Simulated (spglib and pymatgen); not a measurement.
Mn(BiSe2)2 in C2/m

Space group C2/m (No. 12); a = 13.325 Å, b = 4.079 Å, c = 15.466 Å, α = γ = 90.00°, β = 115.43°

| atom | site | symmetry | x | y | z |
|---|---|---|---|---|---|
| Mn | 2c | 2/m | 0.5000 | 0.5000 | 0.5000 |
| Mn | 2a | 2/m | 0.0000 | 0.0000 | 0.0000 |
| Bi | 4i | m | 0.2210 | 0.0000 | 0.3722 |
| Bi | 4i | m | 0.3519 | 0.0000 | 0.1372 |
| Se | 4i | m | 0.1570 | 0.5000 | 0.0436 |
| Se | 4i | m | 0.0127 | 0.0000 | 0.1736 |
| Se | 4i | m | 0.3995 | 0.0000 | 0.5545 |
| Se | 4i | m | 0.1664 | 0.0000 | 0.6778 |

### Question
Do the factor-group analysis of the Γ-point phonons.

### Answer
Point group 2/m, 14 atoms in the primitive cell, 42 modes. Γ = 12Ag + 6Bg + 8Au + 16Bu. Acoustic: Au + 2Bu. IR active: 7Au + 14Bu. Raman active: 12Ag + 6Bg. Silent: none. (Labels as in phonopy's character tables, standard setting.)

Coordinates from mp-1104183 of the Materials Project (computed, not measured). (spglib and pymatgen; tolerance 0.01 Å.)
